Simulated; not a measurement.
# NiO in P6₃/mmc

Space group P6₃/mmc (No. 194); a = 2.9134 Å, b = 2.9134 Å, c = 5.0540 Å, α = 90.00°, β = 90.00°, γ = 120.00°

```json
[
 {"atom": "Ni", "site": "2a", "symmetry": "-3m.", "x": "0.0000", "y": "0.0000", "z": "0.0000"},
 {"atom": "O", "site": "2c", "symmetry": "-6m2", "x": "0.3333", "y": "0.6667", "z": "0.2500"}
]
```

In a 2×2×2 supercell of the conventional cell, repeated periodically, the O atom at (0.3333, 0.6667, 0.2500) of the first cell is removed; no atom relaxes.

### Question
Give the symmetry of the changed crystal and its independent sites.

### Answer
Hexagonal, point group -6m2 (order 12, from 24), Pearson symbol hP31. (No energy is implied.) Sites in one of the equivalent settings:

Space group P-6m2 (No. 187); a = b = 5.827 Å, c = 10.108 Å, α = β = 90.00°, γ = 120.00°

```tsv
atom	site	symmetry	x	y	z
Ni	6n	.m.	0.3333	0.1667	0.1250
Ni	6n	.m.	0.3333	0.1667	0.3750
Ni	2h	3m.	0.3333	0.6667	0.1250
Ni	2h	3m.	0.3333	0.6667	0.3750
O	1b	-6m2	0.0000	0.0000	0.5000
O	3j	mm2	0.0000	0.5000	0.0000
O	3k	mm2	0.5000	0.5000	0.5000
O	6n	.m.	0.1667	0.3333	0.2500
O	2i	3m.	0.6667	0.3333	0.2500
```

Relaxed structure: PBE, magnetic, in a state not proven the lowest, no dispersion term. These elements were put into this structure type; it need not be a real phase. (spglib and pymatgen; tolerance 0.01 Å.)
